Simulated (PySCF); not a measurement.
Gas-phase reaction: 4 N + O₂ ⇌ 2 N₂O

Energies from PySCF, thermal terms from the rigid-rotor harmonic-oscillator model, ideal gas at 1 bar. 'Table' is the NASA 1993 thermochemical table (part measured, part estimated). † marks an energy on the PBE0/def2-TZVP geometry and frequencies; other levels use their own. MP2 freezes the core. 6-31G* has spherical d functions here. Open shells (unrestricted): N (multiplicity 4), O₂ (multiplicity 3); the rest are closed-shell singlets. B3LYP is the form with VWN-RPA correlation. MP2 isn't extrapolated to the basis-set limit; its ΔH°(298 K) is -1671.9 kJ in def2-SVP and -1772.8 kJ in def2-TZVPP. The harmonic model lacks anharmonicity and excited electronic states, which grow with temperature; levels with a mode under 35 cm⁻¹ are left out.

log10 K (1 bar standard state):

```csv
T (K),table,B3LYP/6-31G*,HF/6-31G*,MP2/def2-SVP†,PBE/def2-TZVP†
500,160.5,158.6,31.4,154.6,184.8
600,130.3,128.7,22.7,125.4,150.5
1000,69.8,68.8,5.1,66.8,81.9
1200,54.7,53.8,0.7,52.1,64.7
1800,29.4,28.8,-6.7,27.6,36.0
```
Ten kJ in ΔG° is worth 1.04 decades in K at 500 K and 0.29 at 1800 K.
